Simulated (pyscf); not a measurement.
# Substitution at C: H₃Si–CH₂–SiH₃ + H• → SiH₃• + H₃C–SiH₃

Gas phase, doublet surface, charge 0. Bonds broken: Si1–C2. Bonds formed: C2–H12. Structures and frequencies: ωB97X-D3(BJ)/def2-SVP in PySCF.

Transition state (Å):

```xyz
12

Si    -0.6191    -0.0544    -1.7154
C      0.2617     0.0662     0.3035
Si    -1.2247     0.7390     1.2491
H     -1.7910    -0.9801    -1.7136
H      0.4265    -0.5834    -2.6443
H     -1.0463     1.3010    -2.1744
H      0.5076    -1.0037     0.3000
H      1.0680     0.7234    -0.0475
H     -2.3991     0.9393     0.3403
H     -1.6160    -0.2375     2.3016
H     -0.8702     2.0564     1.8433
H      0.8167     0.1528     1.6298
```

One imaginary mode, 1314i cm⁻¹; descent along it reached the two sides named.

```tsv
bond	change	reactant side (Å)	saddle	product side
Si1–C2	breaks	1.880	2.206	4.0
C2–H12	forms	4.2	1.440	1.101
```

Electronic energies relative to the separated reactants (kcal/mol):

| level | barrier | reaction energy | reverse barrier |
|---|---|---|---|
| ωB97X-D3(BJ)/def2-TZVP | 26.7 | -13.4 | 40.1 |
| PBE/def2-TZVP | 17.0 | -19.1 | 36.1 |
| r²SCAN/def2-TZVP | 18.0 | -19.9 | 37.9 |
| B3LYP-D3(BJ)/def2-TZVP | 20.4 | -19.6 | 40.0 |
| PBE0-D3(BJ)/def2-TZVP | 20.9 | -16.8 | 37.6 |
| M06-2X/def2-TZVP | 24.0 | -17.7 | 41.7 |
| ωB97M-D3(BJ)/def2-TZVP | 25.0 | -16.2 | 41.2 |
| HF/def2-TZVP | 43.2 | -17.9 | 61.1 |

With ωB97M-D3(BJ)/def2-TZVP energies and thermal terms (ideal gas, 1 atm, RRHO with modes under 100 cm⁻¹ raised to 100, one conformer, R ln 2 for chiral ones without a mode under 150 cm⁻¹), in kcal/mol:

```csv
T (K),ΔH‡,ΔG‡,ΔH,ΔG
298,25.4,32.2,-13.1,-16.2
600,24.9,39.2,-14.4,-18.9
900,24.5,46.5,-15.9,-20.8
1200,24.1,53.9,-17.2,-22.2
```

The same reactants have a lower exit, to SiH₄ + •H₂C–SiH₃ (barrier +12.0 kcal/mol at ωB97M-D3(BJ)/def2-TZVP, against +25.0 kcal/mol here). One saddle was located; it need not be the lowest between these sides. The angle at the attacked C is 179°.
